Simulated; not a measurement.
Consider the adsorption energy of Zn on slab B, per atom. Reaction: cell B + Zn (atom) → cell A. Negative: the products are lower in energy.

Cell A: a slab of ZnS (zinc blende, F-43m) cut along (111), 34 atoms, hexagonal cell of 7.70 Å (51.3 Å²), symmetry P3m1 within 0.02 Å, 12.7 Å thick under 15 Å of vacuum, in-plane vectors held at the crystal's; planes from bottom to top: S | Zn3 | ZnS4 | Zn4 | S4 | Zn4 | S4 | Zn4 | S4 | Zn, its two faces unlike (dipole correction applied); added, foreign or displaced atoms, above the top plane and below the bottom plane and within the planes: Zn bound to 3 S at 2.23 Å; S bound to 3 Zn at 2.43 Å; Zn bound to 3 S at 2.30 Å; against B it holds Zn more, on a cell with four atoms a plane; spin state with PBE: run without spin, k-point mesh 4×4×1.
```
CELL_PARAMETERS angstrom
      7.69840     0.00000     0.00000
      3.84920     6.66701     0.00000
      0.00000     0.00000    28.19109
ATOMIC_POSITIONS crystal
  S  0.00000 0.00000 0.68817
  Zn 0.15434 0.15434 0.65289
  S  0.16601 0.16601 0.57040
  Zn 0.33333 0.33333 0.54547
  S  0.33333 0.33333 0.46239
  Zn 0.00000 0.00000 0.41994
  S  0.00000 0.00000 0.33069
  Zn 0.18695 0.18695 0.31340
  S  0.01152 0.49424 0.68437
  Zn 0.15434 0.69131 0.65289
  S  0.16601 0.66798 0.57040
  Zn 0.33157 0.83421 0.54289
  S  0.32466 0.83767 0.45902
  Zn 0.00036 0.49982 0.43577
  S  0.99908 0.50046 0.35297
  Zn 0.18695 0.62611 0.31340
  S  0.49424 0.01152 0.68437
  Zn 0.69131 0.15434 0.65289
  S  0.66798 0.16601 0.57040
  Zn 0.83421 0.33157 0.54289
  S  0.83767 0.32466 0.45902
  Zn 0.49982 0.00036 0.43577
  S  0.50046 0.99908 0.35297
  Zn 0.62611 0.18695 0.31340
  S  0.49424 0.49424 0.68437
  Zn 0.66667 0.66667 0.65983
  S  0.66667 0.66667 0.57400
  Zn 0.83421 0.83421 0.54289
  S  0.83767 0.83767 0.45902
  Zn 0.49982 0.49982 0.43577
  S  0.50046 0.50046 0.35297
  Zn 0.66667 0.66667 0.34524
  S  0.33333 0.33333 0.26225
  Zn 0.33333 0.33333 0.71360
```

Cell B: a slab of ZnS (zinc blende, F-43m) cut along (111), 33 atoms, hexagonal cell of 7.70 Å (51.3 Å²), symmetry P3m1 within 0.02 Å, 11.8 Å thick under 15 Å of vacuum, in-plane vectors held at the crystal's; planes from bottom to top: S | Zn3S | ZnS3 | Zn | Zn3 | S4 | Zn4 | S4 | Zn4 | S4, its two faces unlike (dipole correction applied); added, foreign or displaced atoms, below the bottom plane and within the planes: Zn bound to 3 S at 2.23 Å; S bound to 3 Zn at 2.44 Å; partly filled levels (a metallic host or states in the gap) with PBE; spin state with PBE: run without spin, k-point mesh 4×4×1.
```xyz
33
Lattice="7.6984 0.0000 0.0000 3.8492 6.6670 0.0000 0.0000 0.0000 27.2350" Properties=species:S:1:pos:R:3 pbc="T T T"
S      0.0000     0.0000    19.2521
Zn     1.9191     1.1080    18.5403
S      1.9157     1.1060    16.1117
Zn     3.8492     2.2223    15.4217
S      3.8492     2.2223    13.0540
Zn     0.0000     0.0000    11.8338
S      0.0000     0.0000     9.2931
Zn     2.1432     1.2374     8.8512
S      1.9141     3.3396    19.2041
Zn     3.8492     4.4510    18.5403
S      3.8492     4.4550    16.1117
Zn     5.7512     5.5689    15.3158
S      5.7106     5.5923    12.9189
Zn     1.9279     3.3316    12.3114
S      1.9253     3.3331     9.9551
Zn     3.8492     4.1923     8.8512
S      3.8492    -0.0121    19.2041
Zn     5.7792     1.1080    18.5403
S      5.7827     1.1060    16.1117
Zn     7.6984     2.1963    15.3158
S      7.6984     2.1494    12.9189
Zn     3.8492     0.0039    12.3114
S      3.8492     0.0008     9.9551
Zn     5.5552     1.2374     8.8512
S      5.7843     3.3396    19.2041
Zn     7.6984     4.4447    18.4493
S      7.6984     4.4447    16.0032
Zn     9.6456     5.5689    15.3158
S      9.6862     5.5923    12.9189
Zn     5.7705     3.3316    12.3114
S      5.7731     3.3331     9.9551
Zn     7.6984     4.4447     9.7445
S      3.8492     2.2223     7.4148
```

Reference: an isolated Zn atom (singlet) in a box of 11 × 11 × 12 Å.

Plane-wave PAW calculations with the program, its default PAW set, cutoff 420 eV, 500 eV for r2SCAN. The structures are at rest with PBE, within the held lattices; other levels are single points on them. HSE06 runs on coarser k-point meshes, mended by the PBE difference between the two meshes. Some cells are metallic or hold partly filled levels, where a hybrid on a coarse mesh is less sure. Neutral cells; Fermi-Dirac smearing of at most 0.05 eV in the solids, energies taken to zero width. The lattices are those relaxed with PBE, so at other levels the solids can be strained, which adds to the spread. Larger cells are relaxed from a start prepared with the learned potential CHGNet, on a coarser mesh till forces fall under 0.03 eV/Å, which some starts already meet. A dispersion term (D3(BJ), or D4 for r2SCAN) was computed beside these levels and is taken off wherever the name lacks it. Static lattices, no vibrational contributions. The structures are the rest points that the relaxations reached, not proven lowest. Values are for these cell sizes. Cell A has symmetry P3m1 within 0.02 Å and got no random move, so less symmetric positions, which may lie lower, weren't tried.

### Question
What value does PBE give?

### Answer
-3.16 eV, for cell B + Zn (atom) → cell A.

### Question
List the value at the remaining levels and say how far they part.

### Answer
```
Method  value (eV)  less PBE
------  ----------  --------
r2SCAN       -3.91     -0.75
HSE06        -4.60     -1.44
```

The levels shown span 1.44 eV, from HSE06 (-4.60) to PBE (-3.16).
